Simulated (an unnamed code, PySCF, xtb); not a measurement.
Breaking a bond: C2H4O, SMILES CC=O. The C2–H7 bond (C2 also carries C, O; H7 carries nothing else) is varied alone, starting from the PBE0/def2-TZVP optimised geometry.

Levels: MRCISD+Q = FIC MRCISD+Q on CASSCF(2,2)/cc-pVTZ, frozen core (unnamed code); GFN1-xTB (xtb); UKS-B3LYP/6-31G* = unrestricted B3LYP/6-31G*, spherical d run with PySCF; UMP2 = MP2 on UHF/cc-pVTZ, frozen core (unnamed code); UKS-PBE0 = unrestricted PBE0/cc-pVTZ in the unnamed code.

Energies are in kJ/mol, each relative to the lowest point of its own curve near equilibrium.

```json
[
 {"R / Å": "0.88", "MRCISD+Q": "120.1", "GFN1-xTB": "125.1", "UKS-B3LYP/6-31G*": "129.3", "UMP2": "120.4", "UKS-PBE0": "122.9"},
 {"R / Å": "0.95", "MRCISD+Q": "49.1", "GFN1-xTB": "51.0", "UKS-B3LYP/6-31G*": "54.4", "UMP2": "49.2", "UKS-PBE0": "51.2"},
 {"R / Å": "0.99", "MRCISD+Q": "25.0", "GFN1-xTB": "26.3", "UKS-B3LYP/6-31G*": "28.7", "UMP2": "25.1", "UKS-PBE0": "26.6"},
 {"R / Å": "1.06", "MRCISD+Q": "3.5", "GFN1-xTB": "4.1", "UKS-B3LYP/6-31G*": "(withheld)", "UMP2": "3.5", "UKS-PBE0": "4.2"},
 {"R / Å": "1.09", "MRCISD+Q": "0.4", "GFN1-xTB": "0.7", "UKS-B3LYP/6-31G*": "0.9", "UMP2": "0.4", "UKS-PBE0": "0.7"},
 {"R / Å": "1.11", "MRCISD+Q": "0.0", "GFN1-xTB": "0.0", "UKS-B3LYP/6-31G*": "0.0", "UMP2": "0.0", "UKS-PBE0": "0.0"},
 {"R / Å": "1.14", "MRCISD+Q": "1.4", "GFN1-xTB": "1.0", "UKS-B3LYP/6-31G*": "(withheld)", "UMP2": "1.4", "UKS-PBE0": "1.0"},
 {"R / Å": "1.18", "MRCISD+Q": "6.5", "GFN1-xTB": "5.4", "UKS-B3LYP/6-31G*": "4.9", "UMP2": "6.6", "UKS-PBE0": "5.6"},
 {"R / Å": "1.22", "MRCISD+Q": "14.4", "GFN1-xTB": "12.7", "UKS-B3LYP/6-31G*": "12.1", "UMP2": "14.7", "UKS-PBE0": "13.1"},
 {"R / Å": "1.27", "MRCISD+Q": "27.5", "GFN1-xTB": "25.0", "UKS-B3LYP/6-31G*": "24.2", "UMP2": "28.0", "UKS-PBE0": "25.7"},
 {"R / Å": "1.38", "MRCISD+Q": "63.6", "GFN1-xTB": "60.8", "UKS-B3LYP/6-31G*": "58.5", "UMP2": "65.0", "UKS-PBE0": "61.2"},
 {"R / Å": "1.51", "MRCISD+Q": "111.8", "GFN1-xTB": "110.9", "UKS-B3LYP/6-31G*": "104.9", "UMP2": "114.7", "UKS-PBE0": "109.5"},
 {"R / Å": "1.65", "MRCISD+Q": "163.1", "GFN1-xTB": "166.8", "UKS-B3LYP/6-31G*": "155.5", "UMP2": "171.8", "UKS-PBE0": "162.4"},
 {"R / Å": "1.83", "MRCISD+Q": "222.3", "GFN1-xTB": "235.9", "UKS-B3LYP/6-31G*": "216.7", "UMP2": "(withheld)", "UKS-PBE0": "226.4"},
 {"R / Å": "2.02", "MRCISD+Q": "273.9", "GFN1-xTB": "301.7", "UKS-B3LYP/6-31G*": "274.6", "UMP2": "330.6", "UKS-PBE0": "286.6"},
 {"R / Å": "2.26", "MRCISD+Q": "322.8", "GFN1-xTB": "371.0", "UKS-B3LYP/6-31G*": "327.3", "UMP2": "362.4", "UKS-PBE0": "336.8"},
 {"R / Å": "2.45", "MRCISD+Q": "350.0", "GFN1-xTB": "414.4", "UKS-B3LYP/6-31G*": "351.8", "UMP2": "374.7", "UKS-PBE0": "358.3"},
 {"R / Å": "2.74", "MRCISD+Q": "376.1", "GFN1-xTB": "(withheld)", "UKS-B3LYP/6-31G*": "373.3", "UMP2": "383.7", "UKS-PBE0": "375.3"},
 {"R / Å": "3.00", "MRCISD+Q": "388.5", "GFN1-xTB": "(withheld)", "UKS-B3LYP/6-31G*": "383.6", "UMP2": "387.3", "UKS-PBE0": "382.3"},
 {"R / Å": "3.32", "MRCISD+Q": "396.0", "GFN1-xTB": "(withheld)", "UKS-B3LYP/6-31G*": "390.1", "UMP2": "389.3", "UKS-PBE0": "386.1"},
 {"R / Å": "3.83", "MRCISD+Q": "400.3", "GFN1-xTB": "—", "UKS-B3LYP/6-31G*": "394.0", "UMP2": "390.6", "UKS-PBE0": "388.2"}
]
```

Q: Some entries are withheld; supply them.

A: 
- 1.06, UKS-B3LYP/6-31G*: 4.8
- 1.14, UKS-B3LYP/6-31G*: 0.7
- 1.83, UMP2: 276.8
- 2.74, GFN1-xTB: 463.2
- 3.00, GFN1-xTB: 492.7
- 3.32, GFN1-xTB: 515.7

Dashes: no converged value, or the column stops at the first point that the program doubted or that broke a chosen test of continuity, which isn't proof of a fault.

The unrestricted determinant behind UKS-B3LYP/6-31G* is spin-contaminated at 2.26 to 3.83 Å (<S²> up to 1.0, against 0.00 for a pure singlet). The unrestricted determinant behind UMP2 is spin-contaminated at 1.65 to 3.83 Å (<S²> up to 1.0, against 0.00 for a pure singlet). The unrestricted determinant behind UKS-PBE0 is spin-contaminated at 2.02 to 3.83 Å (<S²> up to 1.0, against 0.00 for a pure singlet).
